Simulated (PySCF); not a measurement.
Gas-phase reaction: 3 SiH2F = Si2H5 + SiHF2 + F

Energies from PySCF (xtb for GFN2), thermal terms from the rigid-rotor harmonic-oscillator model, ideal gas at 1 bar. † marks an energy on the PBE0/def2-TZVP geometry and frequencies; other levels use their own. MP2 freezes the core. 6-31G* has spherical d functions here. Open shells (unrestricted): SiH2F (multiplicity 2), Si2H5 (multiplicity 2), SiHF2 (multiplicity 2), F (multiplicity 2). GFN2 has no spin-polarisation term. Spin-orbit splitting is ignored; it lowers the true energy and changes the entropy of F. SiH2F, Si2H5, SiHF2: computed as isolated molecules; such fragments, hydroxides, amides, oligomers or adducts are transient or little studied in the gas. MP2 isn't extrapolated to the basis-set limit.

| level | ΔH°(298 K), kJ |
|---|---|
| GFN2-xTB | [?] |
| HF/6-31G* | [?] |
| HF/def2-TZVP† | 196 |
| MP2/def2-TZVPP† | 287 |
| PBE/def2-TZVP† | [?] |
| PBE0/def2-QZVP† | 254 |
| PBE0/def2-SVP† | 227 |
| r2SCAN/def2-TZVP† | [?] |
| ωB97X-V/def2-TZVP† | 253 |

Task: Some entries are withheld; supply them.

Result: 
- GFN2-xTB, ΔH°(298 K), kJ: 307
- HF/6-31G*, ΔH°(298 K), kJ: 165
- PBE/def2-TZVP†, ΔH°(298 K), kJ: 271
- r2SCAN/def2-TZVP†, ΔH°(298 K), kJ: 263
